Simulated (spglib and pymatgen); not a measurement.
Simulated powder pattern, Fe Kα, λ = 1.93735 Å (kinematic, ideal powder, no thermal factors, no anomalous dispersion; the 14 strongest lines at most, above 1 %, up to 2θ = 90°):

| 2θ (°) | I/Imax (%) |
|---|---|
| 34.32 | 100 |
| 38.20 | 68 |
| 38.24 | 33 |
| 43.20 | 21 |
| 44.83 | 18 |
| 53.52 | 14 |
| 60.36 | 20 |
| 64.02 | 17 |
| 64.10 | 17 |
| 64.26 | 10 |
| 71.10 | 13 |
| 71.54 | 13 |
| 72.32 | 11 |
| 78.24 | 10 |

Problem. To which candidate does the pattern belong?
A. Er2Te5O13, P-1 (No. 2), a = 6.8987 Å, b = 8.6188 Å, c = 10.5332 Å, α = 88.69°, β = 86.76°, γ = 74.79°
B. Er2TeO6, P2₁2₁2₁ (No. 19), a = 5.2045 Å, b = 8.9831 Å, c = 9.8377 Å, α = β = γ = 90.00°
C. Er2Te4O11, C2/c (No. 15), a = 12.2927 Å, b = 5.0803 Å, c = 16.0114 Å, α = γ = 90.00°, β = 105.78°

Solution. C, Er2Te4O11, C2/c (No. 15), a = 12.2927 Å, b = 5.0803 Å, c = 16.0114 Å, α = γ = 90.00°, β = 105.78°

Other candidates: Er2Te5O13, DFT-relaxed, Materials Project mp-559304; Er2TeO6, DFT-relaxed, Materials Project mp-774557.

Structure: Materials Project mp-581795, relaxed with DFT. (spglib and pymatgen; tolerance 0.01 Å.)
